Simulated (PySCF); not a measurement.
Gas-phase reaction: SiO(OH)₂ + H₂O ⇌ H₃SiOH + O₃

Computed with PySCF and rigid-rotor harmonic-oscillator thermochemistry at 1 bar. † marks an energy on the PBE0/def2-TZVP geometry and frequencies; other levels use their own. CCSD(T) freezes the core. 6-31G* has spherical d functions here. All species are closed-shell singlets. B3LYP is the form with VWN-RPA correlation. SiO(OH)₂, H₃SiOH: computed as isolated molecules; such fragments, hydroxides, amides, oligomers or adducts are transient or little studied in the gas. CCSD(T) isn't extrapolated to the basis-set limit; its ΔH°(298 K) is 817.0 kJ in def2-SVP and 902.9 kJ in def2-TZVPP. The harmonic model lacks anharmonicity and excited electronic states, which grow with temperature; levels with a mode under 35 cm⁻¹ are left out. Strong static correlation: O₃. Internal rotation in SiO(OH)₂, H₃SiOH is treated as a harmonic vibration of one conformer, which makes the entropy rough. Warning, large T1 diagnostic: O₃ (CCSD(T)/def2-SVP†).

ΔH° and ΔS° at 298 K: B3LYP/6-31G* 784 kJ, 13 J/K; CCSD(T)/def2-SVP† 817 kJ, 15 J/K; HF/6-31G* 965 kJ, 16 J/K; HF/def2-TZVP† 1040 kJ, 15 J/K; M06-2X/def2-TZVP† 961 kJ, 15 J/K.

With the heat capacities included, give log10 K (1 bar) at 600, 800, 1000, 1600, 2000 K from B3LYP/6-31G*, CCSD(T)/def2-SVP†, HF/6-31G*, HF/def2-TZVP†, M06-2X/def2-TZVP†.


```tsv
T (K)	B3LYP/6-31G*	CCSD(T)/def2-SVP†	HF/6-31G*	HF/def2-TZVP†	M06-2X/def2-TZVP†
600	-67.7	-70.4	-83.3	-89.9	-83.0
800	-50.7	-52.7	-62.3	-67.3	-62.1
1000	-40.5	-42.1	-49.8	-53.7	-49.6
1600	-25.1	-26.0	-30.9	-33.3	-30.7
2000	-19.9	-20.7	-24.6	-26.5	-24.4
```
